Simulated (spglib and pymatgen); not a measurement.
Total pair distribution g(r) of the ideal crystal, all pairs weighted alike, broadened by a Gaussian of σ = 0.08 Å:

(r (Å), g(r)): (1.6, 0.00); (1.7, 0.04); (1.8, 0.49); (1.9, 1.91); (2.0, 2.45); (2.1, 0.82); (2.2, 0.06); (2.3, 0.09); (2.4, 0.77); (2.5, 1.44); (2.6, 0.79); (2.7, 0.90); (2.8, 1.24); (2.9, 0.87); (3.0, 1.25); (3.1, 1.96); (3.2, 1.96); (3.3, 1.28); (3.4, 1.17); (3.5, 1.38); (3.6, 0.75); (3.7, 0.34); (3.8, 0.37); (3.9, 0.50); (4.0, 0.36); (4.1, 0.46); (4.2, 0.85); (4.3, 0.92); (4.4, 0.66); (4.5, 1.03); (4.6, 1.38); (4.7, 1.36); (4.8, 1.13); (4.9, 0.83); (5.0, 0.67); (5.1, 0.82); (5.2, 1.32); (5.3, 1.52); (5.4, 1.33); (5.5, 1.72); (5.6, 1.72); (5.7, 1.02); (5.8, 0.69); (5.9, 0.69); (6.0, 0.72)

Question: To which candidate does the pair distribution belong?
A) KTe2F9, P-1 (No. 2), a = 4.6812 Å, b = 9.2467 Å, c = 9.3395 Å, α = 108.82°, β = 95.35°, γ = 96.14°
B) CsSiTe3, Cc (No. 9), a = 8.5469 Å, b = 14.1960 Å, c = 13.5610 Å, α = γ = 90.00°, β = 100.64°
C) CsTeF5, Pnma (No. 62), a = 10.0952 Å, b = 6.6250 Å, c = 8.2127 Å, α = β = γ = 90.00°
D) NdTeF, P4/nmm, origin choice 1 (No. 129), a = b = 4.2125 Å, c = 7.6609 Å, α = β = γ = 90.00°

Answer: C, CsTeF5, Pnma (No. 62), a = 10.0952 Å, b = 6.6250 Å, c = 8.2127 Å, α = β = γ = 90.00°

Other candidates: KTe2F9, DFT-relaxed, Materials Project mp-29144; NdTeF, DFT-relaxed, Materials Project mp-12621; CsSiTe3, DFT-relaxed, Materials Project mp-570957.

Coordinates from mp-541628 of the Materials Project (computed, not measured). Worked out with spglib and pymatgen to 0.01 Å.
